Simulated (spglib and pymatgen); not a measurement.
```cif
data_In3Pr3Pt3
_chemical_formula_sum 'Pr3 In3 Pt3'
_space_group_name_H-M_alt 'P-62m'
_space_group_IT_number 189
_space_group_name_Hall 'P -6 -2'
_cell_length_a 7.78767
_cell_length_b 7.78767
_cell_length_c 4.01518
_cell_angle_alpha 90.000
_cell_angle_beta 90.000
_cell_angle_gamma 120.000
loop_
_atom_site_label
_atom_site_type_symbol
_atom_site_symmetry_multiplicity
_atom_site_Wyckoff_symbol
_atom_site_fract_x
_atom_site_fract_y
_atom_site_fract_z
_atom_site_occupancy
Pr1 Pr 3 f 0.00000 0.58874 0.00000 1
In1 In 3 g 0.74748 0.74748 0.50000 1
Pt1 Pt 2 d 0.33333 0.66667 0.50000 1
Pt2 Pt 1 a 0.00000 0.00000 0.00000 1
```

Question: Do the factor-group analysis of the Γ-point phonons.

Answer: Point group -6m2, 9 atoms in the primitive cell, 27 modes. Γ = 2A1' + 2A2' + 7E' + A1'' + 4A2'' + 2E''. Acoustic: E' + A2''. IR active: 6E' + 3A2''. Raman active: 2A1' + 6E' + 2E''. Silent: 2A2' + A1''. (Labels as in phonopy's character tables, standard setting.)

The structure is the DFT-relaxed one (GGA, GGA+U or r2SCAN) of Materials Project entry mp-1206016. By spglib and pymatgen, symprec 0.01 Å.
